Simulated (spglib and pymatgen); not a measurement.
```cif
data_Cl6Pm2
_chemical_formula_sum 'Pm2 Cl6'
_space_group_name_H-M_alt 'P63/mmc'
_space_group_IT_number 194
_space_group_name_Hall '-P 6c 2c'
_cell_length_a 9.28577
_cell_length_b 9.28577
_cell_length_c 3.74324
_cell_angle_alpha 90.000
_cell_angle_beta 90.000
_cell_angle_gamma 120.000
loop_
_atom_site_label
_atom_site_type_symbol
_atom_site_symmetry_multiplicity
_atom_site_Wyckoff_symbol
_atom_site_fract_x
_atom_site_fract_y
_atom_site_fract_z
_atom_site_occupancy
Pm1 Pm 2 d 0.66667 0.33333 0.25000 1
Cl1 Cl 6 h 0.20900 0.41800 0.25000 1
```

How many optical modes are there at Γ, of which symmetry, and which show in IR and Raman spectra?

Point group 6/mmm, 8 atoms in the primitive cell, 24 modes. Γ = A1g + A2g + 2B1g + E1g + 3E2g + 2A2u + B1u + B2u + 3E1u + E2u. Acoustic: A2u + E1u. IR active: A2u + 2E1u. Raman active: A1g + E1g + 3E2g. Silent: A2g + 2B1g + B1u + B2u + E2u. (Labels as in phonopy's character tables, standard setting.)

State what symmetry allows for the dielectric, piezoelectric and elastic tensors.

Point group: 6/mmm
Centre of inversion: yes
Chiral (Sohncke) group: no
Spontaneous polarisation: forbidden
Dielectric tensor: 2 independent; non-zero ε11, ε22, ε33
Piezoelectric tensor: all zero
Elastic tensor: 5 independent; non-zero C11, C12, C13, C22, C23, C33, C44, C55, C66

(Cartesian frame: a along x, b in the xy plane; Voigt indices.)

The structure is the DFT-relaxed one (GGA, GGA+U or r2SCAN) of Materials Project entry mp-863658. (spglib and pymatgen; tolerance 0.01 Å.)
